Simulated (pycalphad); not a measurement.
Computed with pycalphad from the COST 507 light-alloy database (1999), at 1 atm. The data set is of 1999 and partly superseded. Phase fractions are per mole of atoms.

**Question.** Give the equilibrium state of Cr-0.2531Mg (wt.%) at 850 K.

**Answer.** 
```
T = 850.00 K, P = 101325 Pa, N = 1 mol of atoms
G = -28694 J/mol, H = 14792 J/mol, S = 51.16 J/(mol K)  (SER reference)
chemical potentials (J/mol): Cr -28650, Mg -36786
phase             fraction      x(Cr)      x(Mg)
BCC_A2              0.9947     0.9999   5.51e-05
HCP_A3              0.0053   3.54e-05     1.0000
```

**Question.** Give the equilibrium state of Cr-0.2531Mg (wt.%) at 1050 K.

**Answer.** 
```
T = 1050.00 K, P = 101325 Pa, N = 1 mol of atoms
G = -39600 J/mol, H = 21045 J/mol, S = 57.76 J/(mol K)  (SER reference)
chemical potentials (J/mol): Cr -39538, Mg -50954
phase             fraction      x(Cr)      x(Mg)
BCC_A2              0.9947     0.9999   5.23e-05
LIQUID              0.0053   2.03e-05     1.0000
```

BCC_A2 is bcc; HCP_A3 is hcp.
